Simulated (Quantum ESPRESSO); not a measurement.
Quantum ESPRESSO 7.5, DFT, PBE, plane waves, SSSP 1.1.2 efficiency PBE: wurtzite ZnO, atoms displaced (Zn4O4), 8 atoms. Basis and mesh were picked for this test and aren't claimed converged.

- cell: 6.50, 3.25, 5.21 Å; 90, 90, 120°
- distance to the nearest atom: 1.85 to 1.95 Å
- task: scf
- k mesh: 3×6×4
- ecutwfc: 45 Ry
- ecutrho: 360 Ry
- occupations: smearing
- smearing: gaussian
- degauss: 0.005 Ry
- conv_thr: 8e-09 Ry
- tprnfor: true
- tstress: false
- k-point pools (-nk): 8
- diagonalization: david (default)
- k-points computed: 38
- bands: 62
- electrons: 104
- G-vectors of the density: 74155
- FFT grid: 75×40×60

Settings of this run: mixing_mode = TF, mixing_beta = 0.1, mixing_ndim = 8; 8 ranks.

```tsv
SCF iteration	band solver's avg # of iterations (first pass)	estimated scf accuracy (Ry)
1	3.1	1.73543837
2	1.0	1.23324474
3	2.1	0.08493461
4	4.1	0.04525244
5	2.0	0.01170831
6	4.6	0.01190918
7	2.0	0.01169896
8	1.0	0.00402833
9	2.4	0.00094586
10	1.2	0.00053666
11	2.0	0.00027291
12	2.9	0.00064074
13	2.0	0.00010697
14	2.7	0.00003958
15	2.0	0.00000209
16	2.8	0.00000063
17	3.0	0.00000153
18	3.0	0.00000015
19	2.0	0.00000004
20	1.0	0.00000003
21	2.0	0.00000003
22	2.0	0.00000002
23	1.0	0.00000001
24	2.0	4.5E-09
```

It converged after 24 SCF iterations.

Task: The cycle is slow. Which setting should be changed?

Result: Several could match; the one computed here: mixing_beta = 0.7 (13 SCF iterations) or mixing_beta = 1 (13 SCF iterations), all else kept. The other changes of this size gave: mixing_mode = plain (15); mixing_beta = 0.4 (15); mixing_mode = local-TF (17); mixing_beta = 0.2 (19). The first change moves the result by: energy equal as printed, forces (largest component) 1.5 meV/Å. Counts are of single runs.
